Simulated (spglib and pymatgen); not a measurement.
Space group Fd-3m, origin choice 1 (No. 227); a = 11.1662 Å, b = 11.1662 Å, c = 11.1662 Å, α = 90.00°, β = 90.00°, γ = 90.00°

| atom | site | symmetry | x | y | z |
|---|---|---|---|---|---|
| Ti | 16c | .-3m | 0.1250 | 0.1250 | 0.1250 |
| Ti | 48f | 2.mm | 0.0000 | 0.0000 | 0.3133 |
| Co | 32e | .3m | 0.3426 | 0.3426 | 0.3426 |

List the strongest reflections for neutron radiation (λ = 1.5401 Å).

Simulated powder pattern, neutron, λ = 1.5401 Å (kinematic, ideal powder, no thermal factors, coherent scattering alone; the 30 strongest lines at most, above 1 %, up to 2θ = 90°):

| 2θ (°) | d (Å) | I/Imax (%) | hkl |
|---|---|---|---|
| 13.72 | 6.447 | 27 | (111) |
| 22.50 | 3.948 | 11 | (220) |
| 26.44 | 3.367 | 13 | (311) |
| 27.64 | 3.223 | 55 | (222) |
| 32.03 | 2.792 | 27 | (400) |
| 34.99 | 2.562 | 100 | (331) |
| 39.49 | 2.279 | 30 | (422) |
| 42.00 | 2.149 | 16 | (511)+(333) |
| 45.92 | 1.974 | 12 | (440) |
| 48.88 | 1.861 | 6.5 | (442) |
| 51.72 | 1.766 | 29 | (620) |
| 53.77 | 1.703 | 2.0 | (533) |
| 54.45 | 1.683 | 22 | (622) |
| 57.08 | 1.612 | 1.2 | (444) |
| 59.01 | 1.564 | 40 | (551)+(711) |
| 62.14 | 1.492 | 2.3 | (642) |
| 63.97 | 1.454 | 12 | (553)+(731) |
| 66.97 | 1.396 | 8.7 | (800) |
| 68.73 | 1.364 | 64 | (733) |
| 71.63 | 1.316 | 47 | (822)+(660) |
| 73.34 | 1.289 | 40 | (751)+(555) |
| 73.91 | 1.281 | 9.4 | (662) |
| 76.17 | 1.248 | 7.9 | (840) |
| 77.85 | 1.226 | 6.9 | (753)+(911) |
| 78.40 | 1.218 | 12 | (842) |
| 80.62 | 1.190 | 34 | (664) |
| 82.27 | 1.171 | 6.8 | (931) |
| 86.66 | 1.122 | 13 | (933)+(771) |
| 89.38 | 1.095 | 13 | (862)+(10 2 0) |

Structure: Materials Project mp-1191331, relaxed with DFT. Worked out with spglib and pymatgen to 0.01 Å.
